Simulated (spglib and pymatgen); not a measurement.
**SnH₁₀Br₄O₅ structure problem**

An unreduced description of a crystal follows.

```cif
data_H20Br8O10Sn2
_chemical_formula_sum 'Br8 H20 O10 Sn2'
_space_group_name_H-M_alt 'P 1'
_space_group_IT_number 1
_cell_length_a 13.81356
_cell_length_b 8.33170
_cell_length_c 9.10473
_cell_angle_alpha 101.060
_cell_angle_beta 131.232
_cell_angle_gamma 110.024
loop_
_space_group_symop_operation_xyz
  'x, y, z'
loop_
_atom_site_label
_atom_site_type_symbol
_atom_site_fract_x
_atom_site_fract_y
_atom_site_fract_z
_atom_site_occupancy
Br1 Br 0.47278 0.97252 0.28948 1
Br2 Br 0.62798 0.40212 0.24768 1
Br3 Br 0.26668 0.91892 0.42098 1
Br4 Br 0.83408 0.45572 0.11618 1
Br5 Br 0.91318 0.97252 0.22988 1
Br6 Br 0.18758 0.40212 0.30728 1
Br7 Br 0.06568 0.91892 0.71998 1
Br8 Br 0.03508 0.45572 0.81718 1
H1 H 0.89588 0.10552 0.83848 1
H2 H 0.47768 0.26912 0.47148 1
H3 H 0.62308 0.10552 0.06568 1
H4 H 0.37078 0.48292 0.08828 1
H5 H 0.45528 0.87652 0.88708 1
H6 H 0.20928 0.73852 0.76388 1
H7 H 0.57518 0.89172 0.79408 1
H8 H 0.89148 0.63612 0.77328 1
H9 H 0.64548 0.49812 0.65008 1
H10 H 0.65918 0.90092 0.21518 1
H11 H 0.44158 0.47372 0.32198 1
H12 H 0.83468 0.87652 0.76648 1
H13 H 0.26608 0.49812 0.77068 1
H14 H 0.44558 0.47372 0.82598 1
H15 H 0.65518 0.90092 0.71118 1
H16 H 0.20488 0.26912 0.69868 1
H17 H 0.94268 0.73852 0.99728 1
H18 H 0.15808 0.63612 0.53988 1
H19 H 0.72998 0.89172 0.44888 1
H20 H 0.52558 0.48292 0.74308 1
O1 O 0.39778 0.53132 0.22868 1
O2 O 0.55378 0.84332 0.65928 1
O3 O 0.54698 0.53132 0.87788 1
O4 O 0.52648 0.41852 0.54508 1
O5 O 0.70298 0.84332 0.30848 1
O6 O 0.57428 0.95612 0.99208 1
O7 O 0.79528 0.95612 0.71308 1
O8 O 0.85958 0.68732 0.82778 1
O9 O 0.24118 0.68732 0.70938 1
O10 O 0.30548 0.41852 0.82408 1
Sn1 Sn 0.78738 0.68732 0.25558 1
Sn2 Sn 0.31338 0.68732 0.28158 1
```

Task: Find the space group, the conventional cell and the occupied Wyckoff positions.

Result: Monoclinic, point group 2/m, Pearson symbol mS80; the primitive cell holds 40 atoms. Sites, in one of the equivalent choices of origin:

Space group C2/c (No. 15); a = 13.029 Å, b = 10.388 Å, c = 9.105 Å, α = 90.00°, β = 104.20°, γ = 90.00°

```json
[
 {"atom": "Sn", "site": "4e", "symmetry": "2", "x": "0.0000", "y": "0.2630", "z": "0.2500"},
 {"atom": "H", "site": "8f", "symmetry": "1", "x": "0.1022", "y": "0.5774", "z": "0.0007"},
 {"atom": "H", "site": "8f", "symmetry": "1", "x": "0.1068", "y": "0.4980", "z": "0.3378"},
 {"atom": "H", "site": "8f", "symmetry": "1", "x": "0.4054", "y": "0.1897", "z": "0.2864"},
 {"atom": "H", "site": "8f", "symmetry": "1", "x": "0.2909", "y": "0.1364", "z": "0.2756"},
 {"atom": "H", "site": "8f", "symmetry": "1", "x": "0.0256", "y": "0.1333", "z": "0.8364"},
 {"atom": "Br", "site": "8f", "symmetry": "1", "x": "0.1426", "y": "0.2798", "z": "0.0985"},
 {"atom": "Br", "site": "8f", "symmetry": "1", "x": "0.1158", "y": "0.1005", "z": "0.4361"},
 {"atom": "O", "site": "8f", "symmetry": "1", "x": "0.0780", "y": "0.4254", "z": "0.3873"},
 {"atom": "O", "site": "8f", "symmetry": "1", "x": "0.3656", "y": "0.1105", "z": "0.3004"},
 {"atom": "O", "site": "4e", "symmetry": "2", "x": "0.0000", "y": "0.1908", "z": "0.7500"}
]
```

Structure: Materials Project mp-1200406, relaxed with DFT. (spglib and pymatgen; tolerance 0.01 Å.)
